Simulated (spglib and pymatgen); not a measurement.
# Zr6Al2Fe: a form to analyse

Space group P-62m (No. 189); a = 7.9446 Å, b = 7.9446 Å, c = 3.3119 Å, α = 90.00°, β = 90.00°, γ = 120.00°

| atom | site | symmetry | x | y | z |
|---|---|---|---|---|---|
| Zr | 3f | m2m | 0.0000 | 0.6014 | 0.0000 |
| Zr | 3g | m2m | 0.7519 | 0.7519 | 0.5000 |
| Al | 2d | -6.. | 0.3333 | 0.6667 | 0.5000 |
| Fe | 1a | -62m | 0.0000 | 0.0000 | 0.0000 |

Task: Compute the powder pattern for Co Kα radiation (λ = 1.79026 Å).

Result: Simulated powder pattern, Co Kα, λ = 1.79026 Å (kinematic, ideal powder, no thermal factors, no anomalous dispersion; the 30 strongest lines at most, above 1 %, up to 2θ = 90°):

```json
[
 {"2θ (°)": "14.95", "d (Å)": "6.880", "I/Imax (%)": "20", "hkl": "(1 0 -1 0)"},
 {"2θ (°)": "26.05", "d (Å)": "3.972", "I/Imax (%)": "11", "hkl": "(1 1 -2 0)"},
 {"2θ (°)": "30.16", "d (Å)": "3.440", "I/Imax (%)": "5.9", "hkl": "(2 0 -2 0)"},
 {"2θ (°)": "34.91", "d (Å)": "2.984", "I/Imax (%)": "4.4", "hkl": "(1 0 -1 1)"},
 {"2θ (°)": "40.27", "d (Å)": "2.600", "I/Imax (%)": "74", "hkl": "(2 1 -3 0)"},
 {"2θ (°)": "41.21", "d (Å)": "2.544", "I/Imax (%)": "100", "hkl": "(1 1 -2 1)"},
 {"2θ (°)": "44.07", "d (Å)": "2.386", "I/Imax (%)": "60", "hkl": "(2 0 -2 1)"},
 {"2θ (°)": "45.95", "d (Å)": "2.293", "I/Imax (%)": "31", "hkl": "(3 0 -3 0)"},
 {"2θ (°)": "51.91", "d (Å)": "2.045", "I/Imax (%)": "22", "hkl": "(2 1 -3 1)"},
 {"2θ (°)": "53.58", "d (Å)": "1.986", "I/Imax (%)": "2.9", "hkl": "(2 2 -4 0)"},
 {"2θ (°)": "55.95", "d (Å)": "1.908", "I/Imax (%)": "10", "hkl": "(3 1 -4 0)"},
 {"2θ (°)": "56.69", "d (Å)": "1.885", "I/Imax (%)": "1.4", "hkl": "(3 0 -3 1)"},
 {"2θ (°)": "62.72", "d (Å)": "1.720", "I/Imax (%)": "6.1", "hkl": "(4 0 -4 0)"},
 {"2θ (°)": "63.41", "d (Å)": "1.703", "I/Imax (%)": "3.7", "hkl": "(2 2 -4 1)"},
 {"2θ (°)": "65.44", "d (Å)": "1.656", "I/Imax (%)": "13", "hkl": "(0002)"},
 {"2θ (°)": "65.56", "d (Å)": "1.653", "I/Imax (%)": "20", "hkl": "(3 1 -4 1)"},
 {"2θ (°)": "69.10", "d (Å)": "1.578", "I/Imax (%)": "6.5", "hkl": "(3 2 -5 0)"},
 {"2θ (°)": "71.70", "d (Å)": "1.528", "I/Imax (%)": "1.5", "hkl": "(1 1 -2 2)"},
 {"2θ (°)": "71.80", "d (Å)": "1.526", "I/Imax (%)": "8.9", "hkl": "(4 0 -4 1)"},
 {"2θ (°)": "73.20", "d (Å)": "1.501", "I/Imax (%)": "2.9", "hkl": "(4 1 -5 0)"},
 {"2θ (°)": "77.84", "d (Å)": "1.425", "I/Imax (%)": "30", "hkl": "(3 2 -5 1)"},
 {"2θ (°)": "79.71", "d (Å)": "1.397", "I/Imax (%)": "21", "hkl": "(2 1 -3 2)"},
 {"2θ (°)": "81.16", "d (Å)": "1.376", "I/Imax (%)": "8.4", "hkl": "(5 0 -5 0)"},
 {"2θ (°)": "81.78", "d (Å)": "1.367", "I/Imax (%)": "4.8", "hkl": "(4 1 -5 1)"},
 {"2θ (°)": "83.63", "d (Å)": "1.343", "I/Imax (%)": "11", "hkl": "(3 0 -3 2)"},
 {"2θ (°)": "85.07", "d (Å)": "1.324", "I/Imax (%)": "4.3", "hkl": "(3 3 -6 0)"},
 {"2θ (°)": "87.01", "d (Å)": "1.300", "I/Imax (%)": "6.1", "hkl": "(4 2 -6 0)"},
 {"2θ (°)": "89.46", "d (Å)": "1.272", "I/Imax (%)": "1.5", "hkl": "(2 2 -4 2)"},
 {"2θ (°)": "89.57", "d (Å)": "1.271", "I/Imax (%)": "5.3", "hkl": "(5 0 -5 1)"}
]
```

The structure is the DFT-relaxed one (GGA, GGA+U or r2SCAN) of Materials Project entry mp-11038. (spglib and pymatgen; tolerance 0.01 Å.)
